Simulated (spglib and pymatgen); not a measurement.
# LaCu$_{3}$Ni$_{2}$: one structure

Space group P6/mmm (No. 191); a = b = 5.0102 Å, c = 4.0475 Å, α = β = 90.00°, γ = 120.00°

| atom | site | symmetry | x | y | z |
|---|---|---|---|---|---|
| La | 1a | 6/mmm | 0.0000 | 0.0000 | 0.0000 |
| Cu | 3g | mmm | 0.5000 | 0.5000 | 0.5000 |
| Ni | 2c | -6m2 | 0.3333 | 0.6667 | 0.0000 |

**Question.** Which reflections appear in the electron diffraction pattern down [100]?

**Answer.** one of each Friedel pair, out to 0.78 1/Å (kinematic intensities, thin crystal, no double diffraction; above 0.5 % of the strongest):

```csv
hkl,g (1/Å),d (Å),I (%)
010,0.230,4.339,0.7
001,0.247,4.048,13
011,0.338,2.960,15
0 1 -1,0.338,2.960,15
020,0.461,2.169,35
002,0.494,2.024,100
021,0.523,1.912,7.4
0 2 -1,0.523,1.912,7.4
022,0.676,1.480,18
0 2 -2,0.676,1.480,18
030,0.691,1.446,9.5
031,0.734,1.362,24
0 3 -1,0.734,1.362,24
003,0.741,1.349,0.7
013,0.776,1.288,3.1
0 1 -3,0.776,1.288,3.1
```

Coordinates from mp-1222942 of the Materials Project (computed, not measured). By spglib and pymatgen, symprec 0.01 Å.
